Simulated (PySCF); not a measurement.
Al(Cl)(H)(SH) (AlClH2S), SMILES [SH][AlH][Cl]. Atoms are numbered in the order given.

```xyz
5

Al    -0.7635    -0.0330     0.0000
Cl     0.3611    -1.7994     0.0000
H     -2.3309    -0.0857     0.0000
S      0.2888     1.8646     0.0000
H      1.4958     1.2715     0.0000
```
Charge 0, spin multiplicity 1.

Coordinates come from a PBE0-D3(BJ)/def2-TZVP optimisation. One conformer was computed; it need not be the lowest.

Calculation: PySCF with B3LYP/pcJ-1.

Isotropic couplings with Fermi-contact, spin-dipole and both spin-orbit terms, one fixed conformer, no vibrational averaging. Isotopes: 1H.

Question: Estimate the spin–spin coupling constants. (The exact figures need the calculation; the answer reports its results.)

Answer: 
```json
[
 {"pair": "H3–H5", "bonds apart": "3", "J (Hz)": "2.1"}
]
```
